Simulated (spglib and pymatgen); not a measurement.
```cif
data_Ni3Sc3Sn3
_chemical_formula_sum 'Sc3 Ni3 Sn3'
_space_group_name_H-M_alt 'P-62m'
_space_group_IT_number 189
_space_group_name_Hall 'P -6 -2'
_cell_length_a 7.13635
_cell_length_b 7.13635
_cell_length_c 3.59726
_cell_angle_alpha 90.000
_cell_angle_beta 90.000
_cell_angle_gamma 120.000
loop_
_atom_site_label
_atom_site_type_symbol
_atom_site_symmetry_multiplicity
_atom_site_Wyckoff_symbol
_atom_site_fract_x
_atom_site_fract_y
_atom_site_fract_z
_atom_site_occupancy
Sc1 Sc 3 f 0.00000 0.39872 0.00000 1
Ni1 Ni 1 a 0.00000 0.00000 0.00000 1
Ni2 Ni 2 d 0.33333 0.66667 0.50000 1
Sn1 Sn 3 g 0.26787 0.26787 0.50000 1
```

Task: Which lines does a powder of this crystal give with Cu Kα radiation (λ = 1.54184 Å)?

Result: Simulated powder pattern, Cu Kα, λ = 1.54184 Å (kinematic, ideal powder, no thermal factors, no anomalous dispersion; the 30 strongest lines at most, above 1 %, up to 2θ = 90°):

```
2θ (°)  d (Å)  I/Imax (%)         hkl
------  -----  ----------  ----------
14.33   6.180          14  (1 0 -1 0)
24.75   3.597          27      (0001)
24.95   3.568          26  (1 1 -2 0)
35.43   2.533         100  (1 1 -2 1)
38.40   2.344          61  (2 0 -2 1)
38.54   2.336          48  (2 1 -3 0)
43.95   2.060          45  (3 0 -3 0)
46.35   1.959          48  (2 1 -3 1)
50.76   1.799          21      (0002)
51.09   1.788         9.7  (3 0 -3 1)
53.46   1.714         5.7  (3 1 -4 0)
57.37   1.606         5.6  (1 1 -2 2)
57.68   1.598         5.3  (2 2 -4 1)
59.86   1.545         7.7  (4 0 -4 0)
65.50   1.425          19  (2 1 -3 2)
65.78   1.420         6.8  (4 0 -4 1)
65.88   1.418         7.7  (3 2 -5 0)
69.36   1.355          21  (3 0 -3 2)
69.73   1.349         4.2  (4 1 -5 0)
71.53   1.319          32  (3 2 -5 1)
75.25   1.263         3.2  (4 1 -5 1)
76.82   1.241         3.7  (3 1 -4 2)
82.26   1.172         6.2  (4 0 -4 2)
82.52   1.169         4.1  (5 0 -5 1)
82.61   1.168         3.8  (4 2 -6 0)
85.41   1.137         7.3  (1 1 -2 3)
87.20   1.118         5.1  (2 0 -2 3)
87.63   1.113         7.2  (3 2 -5 2)
87.89   1.111         3.3  (4 2 -6 1)
87.98   1.110         7.0  (5 1 -6 0)
```

Structure: Materials Project mp-1078355, relaxed with DFT. Analysis: spglib and pymatgen, 0.01 Å.
